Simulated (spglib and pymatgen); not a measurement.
## KNa$_{4}$SnSb$_{3}$ in P2₁/c

Space group P2₁/c (No. 14); a = 9.2623 Å, b = 8.3917 Å, c = 17.4309 Å, α = 90.00°, β = 121.62°, γ = 90.00°

```csv
atom,site,symmetry,x,y,z
K,4e,1,0.0877,0.4755,0.4129
Na,4e,1,0.5721,0.4969,0.2415
Na,4e,1,0.1717,0.6260,0.2414
Na,4e,1,0.1624,0.3391,0.0829
Na,4e,1,0.7737,0.4485,0.0948
Sn,4e,1,0.4787,0.3483,0.4099
Sb,4e,1,0.4849,0.1996,0.0775
Sb,4e,1,0.2331,0.7113,0.0849
Sb,4e,1,0.1641,0.2404,0.2609
```

Question: Do the factor-group analysis of the Γ-point phonons.

Answer: Point group 2/m, 36 atoms in the primitive cell, 108 modes. Γ = 27Ag + 27Bg + 27Au + 27Bu. Acoustic: Au + 2Bu. IR active: 26Au + 25Bu. Raman active: 27Ag + 27Bg. Silent: none. (Labels as in phonopy's character tables, standard setting.)

Coordinates from mp-6758 of the Materials Project (computed, not measured). (spglib and pymatgen; tolerance 0.01 Å.)
